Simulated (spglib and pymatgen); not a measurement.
Space group Fm-3m (No. 225); a = b = c = 6.261 Å, α = β = γ = 90.00°

```json
[
 {"atom": "Er", "site": "4b", "symmetry": "m-3m", "x": "0.5000", "y": "0.5000", "z": "0.5000"},
 {"atom": "Bi", "site": "4a", "symmetry": "m-3m", "x": "0.0000", "y": "0.0000", "z": "0.0000"}
]
```

**Question.** Expand the sites to the full conventional cell.

**Answer.** 8 atoms, in fractional coordinates:

```tsv
atom	x	y	z
Er	0.0000	0.0000	0.5000
Er	0.0000	0.5000	0.0000
Er	0.5000	0.0000	0.0000
Er	0.5000	0.5000	0.5000
Bi	0.0000	0.0000	0.0000
Bi	0.0000	0.5000	0.5000
Bi	0.5000	0.0000	0.5000
Bi	0.5000	0.5000	0.0000
```

The structure is the DFT-relaxed one (GGA, GGA+U or r2SCAN) of Materials Project entry mp-23245. (spglib and pymatgen; tolerance 0.01 Å.)
